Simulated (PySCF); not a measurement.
Gas-phase reaction: 2 HCN + 2 H2 → 2 N + C2H6

Energies from PySCF (xtb for GFN2), thermal terms from the rigid-rotor harmonic-oscillator model, ideal gas at 1 bar. The comparison is the NASA 1993 polynomial table, which mixes measured and estimated data. † marks an energy on the PBE0/def2-TZVP geometry and frequencies; other levels use their own. CCSD(T) freezes the core. Open shells (unrestricted): N (multiplicity 4); the rest are closed-shell singlets. GFN2 has no spin-polarisation term. CCSD(T) isn't extrapolated to the basis-set limit; its ΔH°(298 K) is 497.9 kJ in def2-SVP and 549.2 kJ in def2-TZVPP. The harmonic model lacks anharmonicity and excited electronic states, which grow with temperature; levels with a mode under 35 cm⁻¹ are left out. Internal rotation in C2H6 is treated as a harmonic vibration of one conformer, which makes the entropy rough.

ΔH° and ΔS° at 298 K: table 592 kJ, -129 J/K; BLYP/def2-TZVP† 692 kJ, -129 J/K; CCSD(T)/def2-SVP† 498 kJ, -129 J/K; GFN2-xTB 1170 kJ, -130 J/K; PBE/def2-TZVP† 650 kJ, -129 J/K; PBE0/def2-QZVP† 544 kJ, -129 J/K.

Question: With the heat capacities included, give log10 K at 500, 600, 1200, 1600, 2000 K for each.

Answer: 
```csv
T (K),table,BLYP/def2-TZVP†,CCSD(T)/def2-SVP†,GFN2-xTB,PBE/def2-TZVP†,PBE0/def2-QZVP†
500,-68.7,-79.3,-58.9,-129.2,-74.9,-63.8
600,-58.6,-67.3,-50.4,-109.0,-63.7,-54.4
1200,-33.2,-37.6,-29.1,-58.4,-35.7,-31.1
1600,-26.9,-30.1,-23.7,-45.8,-28.7,-25.2
2000,-23.0,-25.5,-20.5,-38.1,-24.4,-21.7
```
Ten kJ in ΔG° is worth 1.04 decades in K at 500 K and 0.26 at 2000 K. Holding ΔH° and ΔS° at their 298 K values would give -22.2 (table), -24.8 (BLYP/def2-TZVP†), -19.7 (CCSD(T)/def2-SVP†) at 2000 K.
